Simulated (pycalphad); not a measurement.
**Phase fractions of Zn-12.49Cu (wt.%)**

CALPHAD calculation (pycalphad, COST 507 light-alloy database (1999)), 1 atm. These are 1990s assessments: newer ones move some temperatures and phases. Amounts are mole fractions of atoms. Kinetics are ignored, which matters at the lower temperatures.

```csv
T (K),LIQUID,HCP_A3,HCP_ZN
850,0.681,0.319,-
830,0.545,0.455,-
810,0.433,0.567,-
790,0.338,0.662,-
770,0.255,0.745,-
750,0.179,0.821,-
730,0.107,0.893,-
710,0.035,0.965,-
660,-,…,-
640,-,0.989,0.011
620,-,0.977,0.023
600,-,0.966,0.034
580,-,0.955,0.045
560,-,0.945,0.055
540,-,0.935,0.065
520,-,0.924,0.076
500,-,0.915,0.085
480,-,0.905,0.095
460,-,0.896,0.104
440,-,0.886,0.114
420,-,0.877,0.123
400,-,0.868,0.132
380,-,0.860,0.140
360,-,0.851,0.149
340,-,…,…
320,-,0.834,0.166
300,-,0.826,0.174
```

Task: What belongs in the gaps?

Result: 
- 660, HCP_A3: 1.000
- 340, HCP_A3: 0.842
- 340, HCP_ZN: 0.158

HCP_A3 is hcp; HCP_ZN is hcp (Zn). In Cu-Zn the hcp model also describes the ε phase near CuZn₄.
